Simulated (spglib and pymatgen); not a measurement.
A powder of EuGe₃Rh is tetragonal.

Simulated powder pattern, Cu Kα1, λ = 1.54056 Å (kinematic, ideal powder, no thermal factors, no anomalous dispersion; the 18 strongest lines at most, above 1 %, up to 2θ = 90°):

```json
[
 {"2θ (°)": "21.99", "I/Imax (%)": "9.7"},
 {"2θ (°)": "28.60", "I/Imax (%)": "28"},
 {"2θ (°)": "33.52", "I/Imax (%)": "75"},
 {"2θ (°)": "33.78", "I/Imax (%)": "100"},
 {"2θ (°)": "35.63", "I/Imax (%)": "10"},
 {"2θ (°)": "40.89", "I/Imax (%)": "74"},
 {"2θ (°)": "46.31", "I/Imax (%)": "17"},
 {"2θ (°)": "49.73", "I/Imax (%)": "22"},
 {"2θ (°)": "53.87", "I/Imax (%)": "38"},
 {"2θ (°)": "55.34", "I/Imax (%)": "11"},
 {"2θ (°)": "59.21", "I/Imax (%)": "24"},
 {"2θ (°)": "62.83", "I/Imax (%)": "17"},
 {"2θ (°)": "66.28", "I/Imax (%)": "19"},
 {"2θ (°)": "69.79", "I/Imax (%)": "8.6"},
 {"2θ (°)": "69.94", "I/Imax (%)": "24"},
 {"2θ (°)": "84.18", "I/Imax (%)": "10"},
 {"2θ (°)": "88.64", "I/Imax (%)": "8.0"},
 {"2θ (°)": "89.60", "I/Imax (%)": "8.5"}
]
```

Problem. Index the lines and give the lattice centring and cell parameters.

Solution. Centring I, a = b = 4.4098 Å, c = 10.0700 Å, α = β = γ = 90.00°. Lines: 21.99° (101), 28.60° (110), 33.52° (103), 33.78° (112), 35.63° (004), 40.89° (200), 46.31° (114), 49.73° (105), 53.87° (213), 55.34° (204), 59.21° (220), 62.83° (116), 66.28° (215), 69.79° (303), 69.94° (312), 84.18° (323), 88.64° (400), 89.60° (208). The structure behind the pattern has space group I4mm (No. 107); the lines alone need not fix it.

Structure: Materials Project mp-1069658, relaxed with DFT. Analysis: spglib and pymatgen, 0.01 Å.
